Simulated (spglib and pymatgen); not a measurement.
```xyz
12
Lattice="7.0127 0.0000 0.0000 -2.8946 6.4461 0.0000 -3.1989 -1.4938 8.0977" Properties=species:S:1:pos:R:3 pbc="T T T"
Tl     3.9038     1.9368     0.8521
Tl    -2.9847     3.0155     7.2456
Tl     3.8679    -0.6504     5.4224
Tl    -2.9488     5.6027     2.6753
Ge     0.4316     3.0601     2.5469
Ge     0.4875     1.8922     5.5508
Se     0.3037     3.2657     7.4083
Se     0.6154     1.6866     0.6894
Se     0.1686     5.3331     2.1363
Se     0.7504    -0.3808     5.9614
Se    -1.3239     2.2223     3.9854
Se     2.2430     2.7300     4.1124
```

Determine the space group and list the independent atoms.

Triclinic, point group -1, Pearson symbol aP12; the primitive cell holds 12 atoms. Sites, in one of the equivalent choices of origin:

Space group P-1 (No. 2); a = 7.0127 Å, b = 7.0662 Å, c = 8.8339 Å, α = 90.34°, β = 111.23°, γ = 114.18°

| atom | site | symmetry | x | y | z |
|---|---|---|---|---|---|
| Tl | 2i | 1 | 0.7388 | 0.3248 | 0.1052 |
| Tl | 2i | 1 | 0.1206 | 0.9457 | 0.3304 |
| Ge | 2i | 1 | 0.4311 | 0.5476 | 0.3145 |
| Se | 2i | 1 | 0.2427 | 0.2814 | 0.0851 |
| Se | 2i | 1 | 0.4889 | 0.1115 | 0.7362 |
| Se | 2i | 1 | 0.2251 | 0.4588 | 0.4922 |

The structure is the DFT-relaxed one (GGA, GGA+U or r2SCAN) of Materials Project entry mp-14242. By spglib and pymatgen, symprec 0.01 Å.
